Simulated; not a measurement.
Series B-XY, Y = H, computed as singlets and as triplets. Isolated molecules, 0 K electronic values unless said otherwise. One relaxed conformer stands for each flexible species; it need not be the lowest. Strings in code marks are SMILES.

Quantity: adiabatic spin-state energy, in eV. The DFT solution of `[BH-]C`, `[BH-]Cl` and `[BH-][AlH2]` is unstable or spin-contaminated; the geometry comes from it. HF references are unrestricted for open shells and restricted for singlets. The restricted reference of `[BH-]C`, `[BH-]Cl`, `[BH-]N` and `[BH-][AlH2]` is unstable towards unrestricted orbitals.

Level 1: frozen-core CCSD(T)/aug-cc-pVTZ // PBE0-D3(BJ)/def2-TZVPD
Level 2: BLYP/aug-cc-pVTZ // PBE0-D3(BJ)/def2-TZVPD
Level 3: LDA/aug-cc-pVTZ // PBE0-D3(BJ)/def2-TZVPD
Level 4: PBE/aug-cc-pVTZ // PBE0-D3(BJ)/def2-TZVPD

| species | level 2 | level 3 | level 4 |
|---|---|---|---|
| `[BH-]C`: multiplicity 3 minus multiplicity 1 | 0.178 | 0.119 | -0.003 |
| `[BH-]B`: multiplicity 3 minus multiplicity 1 | 0.84 | 0.96 | 0.72 |
| `[BH-]N`: multiplicity 3 minus multiplicity 1 | 1.09 | 1.09 | 0.94 |
| `[BH-]Cl`: multiplicity 3 minus multiplicity 1 | 0.44 | 0.338 | 0.247 |
| `[BH-][AlH2]`: multiplicity 3 minus multiplicity 1 | 0.049 | 0.038 | -0.108 |

Problem. What does level 1 give for each?

Solution. 
- `[BH-]C`: multiplicity 3 minus multiplicity 1: 0.252
- `[BH-]B`: multiplicity 3 minus multiplicity 1: 0.78
- `[BH-]N`: multiplicity 3 minus multiplicity 1: 1.18
- `[BH-]Cl`: multiplicity 3 minus multiplicity 1: 0.52
- `[BH-][AlH2]`: multiplicity 3 minus multiplicity 1: 0.047
